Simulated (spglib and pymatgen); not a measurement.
```cif
data_Ca4F12K4
_chemical_formula_sum 'K4 Ca4 F12'
_space_group_name_H-M_alt 'Pnma'
_space_group_IT_number 62
_space_group_name_Hall '-P 2ac 2n'
_cell_length_a 6.22063
_cell_length_b 8.71580
_cell_length_c 6.12777
_cell_angle_alpha 90.000
_cell_angle_beta 90.000
_cell_angle_gamma 90.000
loop_
_atom_site_label
_atom_site_type_symbol
_atom_site_symmetry_multiplicity
_atom_site_Wyckoff_symbol
_atom_site_fract_x
_atom_site_fract_y
_atom_site_fract_z
_atom_site_occupancy
K1 K 4 c 0.03969 0.25000 0.49119 1
Ca1 Ca 4 a 0.00000 0.00000 0.00000 1
F1 F 8 d 0.29195 0.04300 0.20675 1
F2 F 4 c 0.02854 0.75000 0.08166 1
```

Q: With the formal charges K +1, Ca +2, F -1, give the electrostatic site potentials and the Ewald energy per formula unit.

A: Ewald energy -40.34 eV per KCaF3 (-3892 kJ/mol). Potentials: K (4c) -9.50 V, Ca (4a) -19.66 V, F (8d) 10.60 V, F (4c) 10.67 V (zero of potential: the cell average). This is the point-charge term alone, without repulsion, polarisation or covalency.

Structure: Materials Project mp-5926, relaxed with DFT. (spglib and pymatgen; tolerance 0.01 Å.)
